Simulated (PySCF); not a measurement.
Gas-phase reaction: BF + FO ⇌ BOF + F

Energies from PySCF, thermal terms from the rigid-rotor harmonic-oscillator model, ideal gas at 1 bar. Table values come from the NASA 1993 polynomials. After a fit of one offset per element over all species, the range-separated, M06-2X, PBE0/def2-QZVP and CCSD(T)/def2-TZVPP enthalpies, where run, lie to one side of the table for BOF (+19 kJ/mol): a fault of the table's entry, another state or a shared error of the levels is possible; this was not checked at source. † marks an energy on the PBE0/def2-TZVP geometry and frequencies; other levels use their own. MP2 freezes the core. 6-31G* has spherical d functions here. Open shells (unrestricted): FO (multiplicity 2), F (multiplicity 2); the rest are closed-shell singlets. Spin-orbit splitting is ignored; it lowers the true energy and changes the entropy of FO, F. MP2 isn't extrapolated to the basis-set limit. The table's entry may be an old estimate for BF, FO, BOF (not checked at source).

| level | ΔH°(298 K), kJ |
|---|---|
| table | -515.5 |
| BLYP/def2-TZVP† | -467.2 |
| HF/6-31G* | ___ |
| M06-2X/def2-TZVP† | -518.9 |
| MP2/def2-TZVPP† | -552.5 |
| PBE/def2-SVP | ___ |
| PBE/def2-TZVP† | ___ |
| LDA/def2-TZVP† | ___ |

Task: Fill in the missing entries.

Result: 
- HF/6-31G*, ΔH°(298 K), kJ: -558.5
- PBE/def2-SVP, ΔH°(298 K), kJ: -472.3
- PBE/def2-TZVP†, ΔH°(298 K), kJ: -467.6
- LDA/def2-TZVP†, ΔH°(298 K), kJ: -467.3
